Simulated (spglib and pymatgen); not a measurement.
Total pair distribution g(r) of the ideal crystal, all pairs weighted alike, broadened by a Gaussian of σ = 0.08 Å:

```
r (Å) | g(r)
      2.1 |  0.00
      2.2 |  0.02
      2.3 | # 0.14
      2.4 | ### 0.39
      2.5 | ########### 1.43
      2.6 | ############################## 3.93
      2.7 | ############################# 3.85
      2.8 | ############### 1.91
      2.9 | ######### 1.20
      3.0 | ############### 1.92
      3.1 | ########### 1.49
      3.2 | ###### 0.78
      3.3 | ##### 0.65
      3.4 | ####### 0.85
      3.5 | ########## 1.30
      3.6 | ####### 0.87
      3.7 | #### 0.51
      3.8 | ## 0.26
      3.9 | ##### 0.69
      4.0 | ##### 0.70
      4.1 | ### 0.40
      4.2 | ##### 0.70
      4.3 | ### 0.42
      4.4 |  0.06
      4.5 | # 0.12
      4.6 | ###### 0.81
      4.7 | ########### 1.41
      4.8 | ########### 1.47
      4.9 | ################## 2.32
      5.0 | ################### 2.47
      5.1 | ########## 1.35
      5.2 | ########## 1.25
      5.3 | ############ 1.53
      5.4 | ######## 1.10
      5.5 | ##### 0.65
      5.6 | ###### 0.82
      5.7 | ###### 0.79
      5.8 | ## 0.29
      5.9 | ## 0.28
      6.0 | ###### 0.85
```

To which candidate does the pair distribution belong?
A. Si2Mo, I4/mmm (No. 139), a = b = 3.2043 Å, c = 7.8162 Å, α = β = γ = 90.00°
B. CoSi2, Fm-3m (No. 225), a = b = c = 5.3128 Å, α = β = γ = 90.00°
C. SiC, F-43m (No. 216), a = b = c = 4.3540 Å, α = β = γ = 90.00°
D. Nb5Si3, I4/mcm (No. 140), a = b = 6.6012 Å, c = 11.9271 Å, α = β = γ = 90.00°

D, Nb5Si3, I4/mcm (No. 140), a = b = 6.6012 Å, c = 11.9271 Å, α = β = γ = 90.00°

Other candidates: CoSi2, DFT-relaxed, Materials Project mp-2379; SiC, DFT-relaxed, Materials Project mp-8062; Si2Mo, DFT-relaxed, Materials Project mp-2592.

Coordinates from mp-13686 of the Materials Project (computed, not measured). Worked out with spglib and pymatgen to 0.01 Å.
